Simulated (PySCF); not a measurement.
Gas-phase reaction: SiH₃Cl + 2 SiH₂F ⇌ SiHCl + F₂ + 2 SiH₃

Computed with PySCF and rigid-rotor harmonic-oscillator thermochemistry at 1 bar. † marks an energy on the PBE0/def2-TZVP geometry and frequencies; other levels use their own. MP2 freezes the core. 6-31G* has spherical d functions here. Open shells (unrestricted): SiH₂F (multiplicity 2), SiH₃ (multiplicity 2); the rest are closed-shell singlets. B3LYP is the form with VWN-RPA correlation. SiH₂F, SiHCl: computed as isolated molecules; such fragments, hydroxides, amides, oligomers or adducts are transient or little studied in the gas. MP2 isn't extrapolated to the basis-set limit; its ΔH°(298 K) is 929.3 kJ in def2-SVP and 992.1 kJ in def2-TZVPP. The harmonic model lacks anharmonicity and excited electronic states, which grow with temperature; levels with a mode under 35 cm⁻¹ are left out.

| level | ΔE electronic, kJ | ΔH°(298 K), kJ | ΔS°(298 K), J/K | ΔG°(2500 K), kJ |
|---|---|---|---|---|
| B3LYP/def2-TZVP† | 943 | 928 | 137 | 592 |
| HF/6-31G* | 971 | 953 | 138 | 611 |
| M06-2X/def2-TZVP† | 982 | 967 | 137 | 632 |
| MP2/def2-SVP† | 945 | 929 | 137 | 594 |
| PBE/def2-SVP | 867 | 852 | 137 | 517 |
ΔH° is lowest at PBE/def2-SVP and highest at M06-2X/def2-TZVP†. No reference value is set beside these.
